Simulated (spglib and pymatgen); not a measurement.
**Tb4ZrAl15 structure problem**

An unreduced description of a crystal follows.

```xyz
20
Lattice="4.7870 -1.9858 -3.1582 -7.6129 -3.6786 -9.2262 4.7695 8.7704 7.5461" Properties=species:S:1:pos:R:3 pbc="T T T"
Al    -2.7278    -3.0501    -7.7619
Al     5.2865     6.8483     3.6842
Al    -0.6290     1.7468    -1.7654
Al    -4.9065    -2.1463    -6.3246
Al     8.0430     7.1178     4.8244
Al    -2.2214    -1.9911    -5.0063
Al    -1.2654    -0.4633    -7.3863
Al    -0.3830     4.1854    -0.2719
Al     1.0387     1.6395     0.5681
Al     3.5910     2.9459     0.6996
Al     3.4323     0.6466    -1.0110
Al     1.9794     0.6647    -3.4863
Al     7.6412     5.8715     2.1306
Al     1.4730    -0.3942    -6.2419
Al    -3.6201     0.5135    -5.8327
Tb     1.2262     4.0984     2.2218
Tb     5.6208     7.9511     6.4605
Tb     0.1115    -3.0613    -6.6286
Tb    -0.8600     0.6760    -4.6196
Zr     2.0105     3.1925    -1.8511
```

Q: Find the space group, the conventional cell and the occupied Wyckoff positions.

A: Trigonal, point group -3m, Pearson symbol hR20; the primitive cell holds 20 atoms. Sites, in one of the equivalent choices of origin:

Space group R-3m, hexagonal axes (No. 166); a = 6.0691 Å, b = 6.0691 Å, c = 36.0416 Å, α = 90.00°, β = 90.00°, γ = 120.00°

```csv
atom,site,symmetry,x,y,z
Tb,6c,3m,0.0000,0.0000,0.1308
Tb,6c,3m,0.0000,0.0000,0.3998
Zr,3a,-3m,0.0000,0.0000,0.0000
Al,9e,.2/m,0.0000,0.5000,0.0000
Al,18h,.m,0.5027,0.0054,0.1337
Al,18h,.m,0.3633,0.1816,0.0646
```

Coordinates from mp-1106409 of the Materials Project (computed, not measured). (spglib and pymatgen; tolerance 0.01 Å.)
